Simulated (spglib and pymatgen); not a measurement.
```cif
data_Cr2K2O14V4
_chemical_formula_sum 'K2 V4 Cr2 O14'
_space_group_name_H-M_alt 'P2/c'
_space_group_IT_number 13
_space_group_name_Hall '-P 2yc'
_cell_length_a 8.36944
_cell_length_b 4.93413
_cell_length_c 6.97865
_cell_angle_alpha 90.000
_cell_angle_beta 101.719
_cell_angle_gamma 90.000
loop_
_atom_site_label
_atom_site_type_symbol
_atom_site_symmetry_multiplicity
_atom_site_Wyckoff_symbol
_atom_site_fract_x
_atom_site_fract_y
_atom_site_fract_z
_atom_site_occupancy
K1 K 2 f 0.50000 0.60150 0.25000 1
V1 V 4 g 0.17327 0.00250 0.87662 1
Cr1 Cr 2 c 0.00000 0.50000 0.00000 1
O1 O 4 g 0.20960 0.67763 0.48097 1
O2 O 4 g 0.35425 0.12932 0.38268 1
O3 O 4 g 0.11514 0.15859 0.61285 1
O4 O 2 e 0.00000 0.28371 0.25000 1
```

Task: List the strongest reflections for Co Kα radiation (λ = 1.79026 Å).

Result: Simulated powder pattern, Co Kα, λ = 1.79026 Å (kinematic, ideal powder, no thermal factors, no anomalous dispersion; the 30 strongest lines at most, above 1 %, up to 2θ = 90°):

| 2θ (°) | I/Imax (%) | hkl |
|---|---|---|
| 12.54 | 100 | (100) |
| 20.90 | 5.6 | (010) |
| 32.99 | 45 | (210) |
| 35.35 | 35 | (102) |
| 35.53 | 2.8 | (-2 0 2) |
| 37.22 | 52 | (-1 1 2) |
| 38.26 | 5.0 | (300) |
| 41.59 | 2.8 | (-2 1 2) |
| 42.55 | 7.5 | (020) |
| 43.95 | 13 | (-3 1 1) |
| 43.99 | 11 | (310) |
| 44.13 | 3.8 | (-3 0 2) |
| 44.53 | 3.5 | (120) |
| 48.17 | 13 | (121) |
| 50.48 | 9.0 | (-1 1 3) |
| 56.47 | 26 | (122)+(410) |
| 59.18 | 3.3 | (312) |
| 62.78 | 8.9 | (222) |
| 63.36 | 3.7 | (-2 0 4) |
| 67.35 | 15 | (014) |
| 67.52 | 4.8 | (-5 0 2) |
| 71.21 | 3.0 | (412) |
| 71.90 | 4.0 | (-4 2 2) |
| 74.35 | 3.8 | (-1 3 2) |
| 75.22 | 4.5 | (-4 0 4) |
| 77.21 | 9.4 | (-2 3 2) |
| 78.88 | 5.4 | (330) |
| 81.90 | 3.3 | (600) |
| 83.16 | 3.0 | (-5 2 2) |
| 85.18 | 4.4 | (512) |

Structure: Materials Project mp-557215, relaxed with DFT. Worked out with spglib and pymatgen to 0.01 Å.
